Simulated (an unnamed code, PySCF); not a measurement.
Reaction (SMILES): COB(N)N -> CO[B]N + [NH2] (NH2) (the B-N bond at the site shown breaks; other sites are not compared here)
Structures are relaxed separately at B3LYP-D3(BJ)/def2-TZVP in the unnamed code, one conformer each, not searched for the lowest. Frequencies are from the unnamed code or PySCF.

Wanted: bond dissociation energy (0 K, with B3LYP-D3(BJ) harmonic zero-point energies), in kcal/mol. Correlated levels leave the core frozen unless marked. UHF or UKS for open shells. Spin-orbit coupling is left out. No relativistic terms. CBS(X,Y): correlation extrapolated as X^-3; Hartree-Fock from the larger set.

| level | program | bond dissociation energy (kcal/mol) |
|---|---|---|
| HF/cc-pVDZ | unnamed code | 94.7 |
| SVWN5/def2-TZVPD | unnamed code | 143.1 |
| B3LYP-D4/def2-TZVPD | unnamed code + dftd4 | 121.8 |
| B3LYP/def2-TZVPD | unnamed code | 119.8 |
| PBE0/STO-3G | unnamed code | 139.7 |
| PBE0/6-31G* | unnamed code | 123.0 |
| PBE0/def2-SVP | unnamed code | 125.7 |
| PBE0/def2-TZVPD | unnamed code | 122.0 |
| BHLYP/def2-TZVPD | unnamed code | 119.9 |
| LC-wPBE-D4/def2-TZVPD | unnamed code + dftd4 | 125.0 |
| MP2/cc-pVDZ | unnamed code | 123.9 |
| SCS-MP2/6-31G* | unnamed code | 122.9 |
| CCSD/cc-pVDZ | unnamed code | 117.5 |
| CCSD(T)/cc-pVQZ | unnamed code | 125.7 |
| CCSD(T)/CBS(cc-pVTZ,cc-pVQZ) | unnamed code | 126.9 |
